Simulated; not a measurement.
## Habitual settings against a tight run: SnO2 (P1, 3 atoms in the cell)

Self-consistent single point.

```yaml
crystal:
  lattice:
    - [1.61709, 0.93363, 4.80059]
    - [-1.61709, 0.93363, 4.80059]
    - [0.00000, -1.86726, 4.80059]
  atoms:
    - { symbol: Sn, position: [0.46038, 0.52014, 0.50650] }
    - { symbol: O, position: [0.27431, 0.18380, 0.26001] }
    - { symbol: O, position: [0.76532, 0.79606, 0.73349] }
```

Method: PBEsol, PAW files made with PBE (plane waves).

Base settings: basis.ecutwfc = 420 eV; kpoints.mp_grid.grid = 10 10 10; hamiltonian.xc = pbesol; hamiltonian.pseudopotentials = {kind: paw} (the program's default PAW files); scf.occupations.method = gaussian; scf.occupations.width = 0.01 eV.

Tight run (finer mesh or higher cutoff; not a proven limit): basis.ecutwfc: 420 eV → 590 eV; kpoints.mp_grid.grid: 10 10 10 → 14 14 14; scf.convergence.dr2_threshold: default (1e-07 eV) → 1e-09 eV. It gave top of the valence band (on the code's own zero) 6.12 eV; gap on the k-point mesh 1.67 eV; pressure -1.30 GPa; largest force (vector length) 2.324 eV/Å.

Quick runs, as changes from the base:
- A: the base itself
- B: basis.ecutwfc: 420 eV → 210 eV; kpoints.mp_grid.grid: 10 10 10 → 8 8 8; kpoints.mp_grid.shift: default → 0.5 0.5 0.5; scf.convergence.dr2_threshold: default (1e-07 eV) → 0.001 eV
- C: kpoints.mp_grid.grid: 10 10 10 → 4 4 4
- D: basis.ecutwfc: 420 eV → 335 eV; kpoints.mp_grid.grid: 10 10 10 → 2 2 2; scf.occupations.method: gaussian → fermi_dirac; scf.occupations.width: 0.01 eV → 0.272 eV; kpoints.mp_grid.shift: default → 0.5 0.5 0.5
- E: basis.ecutwfc: 420 eV → 210 eV; kpoints.mp_grid.grid: 10 10 10 → 2 2 2; hamiltonian.xc: pbesol → lda [LDA (PW92)]
- F: basis.ecutwfc: 420 eV → 295 eV; kpoints.mp_grid.grid: 10 10 10 → 4 4 4; scf.occupations.width: 0.01 eV → 0.2 eV
- G: kpoints.mp_grid.grid: 10 10 10 → 2 2 2; hamiltonian.xc: pbesol → b3lyp [B3LYP]
- H: kpoints.mp_grid.grid: 10 10 10 → 3 3 3; hamiltonian.xc: pbesol → hse06 [HSE06]

Energies are extrapolated to zero smearing width, which holds to low order in the width alone.

Dashes: energy of E, G, H, another energy zero; count of G, H, another kind of functional, whose work the count does not hold.

Gaps are read on each run's own mesh, which may miss the band edges.

† marks runs with another functional, U, potentials or spin treatment: their distance from the tight run is not a convergence error alone.

The count of work is k-points × plane waves × bands × iterations; it is no time. 

Pressures in the table are the program's without its Pulay estimate, at a fixed set of plane waves; the tight run's value above holds the estimate.

The starting cell comes from a database of computed structures (which also holds hypothetical and non-ambient phases and stackings), without a prior relaxation at this level. Its atoms were displaced at random from the sites of space group no. 166. In the base run, forces exceed 1 eV/Å.

```tsv
run	energy less tight (meV/atom)	pressure less tight (GPa)	largest miss in a force vector (eV/Å)	gap on the mesh less tight (eV)	count of work / tight
A	2.6	-0.32	0.003	0.000	0.20
B	3534.8	-159.49	1.601	-0.377	0.026
C	6.6	-0.27	0.009	0.012	0.014
D	292.3	-3.50	0.350	0.887	0.0011
E†	–	-159.96	1.191	-0.469	0.0011
F	273.0	-18.63	0.119	-0.008	0.0084
G†	–	2.85	0.581	1.804	–
H†	–	-3.29	0.555	1.605	–
```

Among the runs at the tight run's level, the energy misses run from 2.6 to 3534.8 meV/atom.

Keys are those of the program.
